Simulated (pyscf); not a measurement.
Thermochemistry of product channels of HO–Si(OH)(OH)–C•(F)–F on the doublet surface, in kcal/mol, from ωB97M-D3(BJ)/def2-TZVP energies (ideal gas, 1 atm, RRHO with modes under 100 cm⁻¹ raised to 100, one conformer, R ln 2 for chiral ones without a mode under 150 cm⁻¹). PySCF, gas phase, ωB97X-D3(BJ)/def2-SVP geometries.

```json
[
 {"products": "F–CH•–F + O=Si(OH)–OH", "ΔE": "…", "ΔH(298 K)": "+43.1", "ΔG(298 K)": "+32.4", "ΔG(900 K)": "+12.9"},
 {"products": "HO–Si(OH)=C(F)–F + hydroxyl (OH•)", "ΔE": "+125.5", "ΔH(298 K)": "+122.6", "ΔG(298 K)": "+112.0", "ΔG(900 K)": "+90.9"}
]
```

**Question.** Complete the blanks.

**Answer.** 
- F–CH•–F + O=Si(OH)–OH, ΔE: +43.8

These are energies of the channels, which say nothing of barriers. Left out: orbital degeneracy and the spin-orbit lowering of OH.
